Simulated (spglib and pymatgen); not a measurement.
```cif
data_Ba2S6TiV
_chemical_formula_sum 'Ba2 Ti1 V1 S6'
_space_group_name_H-M_alt 'P-3m1'
_space_group_IT_number 164
_space_group_name_Hall '-P 3 2"'
_cell_length_a 6.81156
_cell_length_b 6.81156
_cell_length_c 5.66443
_cell_angle_alpha 90.000
_cell_angle_beta 90.000
_cell_angle_gamma 120.000
loop_
_atom_site_label
_atom_site_type_symbol
_atom_site_symmetry_multiplicity
_atom_site_Wyckoff_symbol
_atom_site_fract_x
_atom_site_fract_y
_atom_site_fract_z
_atom_site_occupancy
Ba1 Ba 2 d 0.66667 0.33333 0.24790 1
Ti1 Ti 1 b 0.00000 0.00000 0.50000 1
V1 V 1 a 0.00000 0.00000 0.00000 1
S1 S 6 i 0.16500 0.33000 0.24283 1
```

**Question.** Decompose the zone-centre vibrations into irreducible representations and say which are IR or Raman active.

**Answer.** Point group -3m, 10 atoms in the primitive cell, 30 modes. Γ = 3A1g + A2g + 4Eg + A1u + 5A2u + 6Eu. Acoustic: A2u + Eu. IR active: 4A2u + 5Eu. Raman active: 3A1g + 4Eg. Silent: A2g + A1u. (Labels as in phonopy's character tables, standard setting.)…

**Question.** Which tensor components does the point group allow?

**Answer.** 
```
Quantity                                                                                               Value
------------------------  ----------------------------------------------------------------------------------
Point group                                                                                              -3m
Centre of inversion                                                                                      yes
Chiral (Sohncke) group                                                                                    no
Spontaneous polarisation                                                                           forbidden
Dielectric tensor                                                      2 independent; non-zero ε11, ε22, ε33
Piezoelectric tensor                                                                                all zero
Elastic tensor            6 independent; non-zero C11, C12, C13, C14, C22, C23, C24, C33, C44, C55, C56, C66
```

(Cartesian frame: a along x, b in the xy plane; Voigt indices.)

Coordinates from mp-1228354 of the Materials Project (computed, not measured). By spglib and pymatgen, symprec 0.01 Å.
